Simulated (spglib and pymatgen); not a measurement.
**Cs2YAgCl6 in Fm-3m**

Space group Fm-3m (No. 225); a = b = c = 10.868 Å, α = β = γ = 90.00°

```tsv
atom	site	symmetry	x	y	z
Cs	8c	-43m	0.2500	0.2500	0.2500
Y	4b	m-3m	0.5000	0.5000	0.5000
Ag	4a	m-3m	0.0000	0.0000	0.0000
Cl	24e	4m.m	0.0000	0.0000	0.2562
```

Task: Expand the sites to the full conventional cell.

Result: 40 atoms, in fractional coordinates:

```tsv
atom	x	y	z
Cs	0.2500	0.2500	0.2500
Cs	0.2500	0.2500	0.7500
Cs	0.2500	0.7500	0.2500
Cs	0.2500	0.7500	0.7500
Cs	0.7500	0.2500	0.2500
Cs	0.7500	0.2500	0.7500
Cs	0.7500	0.7500	0.2500
Cs	0.7500	0.7500	0.7500
Y	0.0000	0.0000	0.5000
Y	0.0000	0.5000	0.0000
Y	0.5000	0.0000	0.0000
Y	0.5000	0.5000	0.5000
Ag	0.0000	0.0000	0.0000
Ag	0.0000	0.5000	0.5000
Ag	0.5000	0.0000	0.5000
Ag	0.5000	0.5000	0.0000
Cl	0.0000	0.0000	0.2562
Cl	0.0000	0.0000	0.7438
Cl	0.0000	0.2438	0.5000
Cl	0.0000	0.2562	0.0000
Cl	0.0000	0.5000	0.2438
Cl	0.0000	0.5000	0.7562
Cl	0.0000	0.7438	0.0000
Cl	0.0000	0.7562	0.5000
Cl	0.2438	0.0000	0.5000
Cl	0.2438	0.5000	0.0000
Cl	0.2562	0.0000	0.0000
Cl	0.2562	0.5000	0.5000
Cl	0.5000	0.0000	0.2438
Cl	0.5000	0.0000	0.7562
Cl	0.5000	0.2438	0.0000
Cl	0.5000	0.2562	0.5000
Cl	0.5000	0.5000	0.2562
Cl	0.5000	0.5000	0.7438
Cl	0.5000	0.7438	0.5000
Cl	0.5000	0.7562	0.0000
Cl	0.7438	0.0000	0.0000
Cl	0.7438	0.5000	0.5000
Cl	0.7562	0.0000	0.5000
Cl	0.7562	0.5000	0.0000
```

Coordinates from mp-1112288 of the Materials Project (computed, not measured). Worked out with spglib and pymatgen to 0.01 Å.
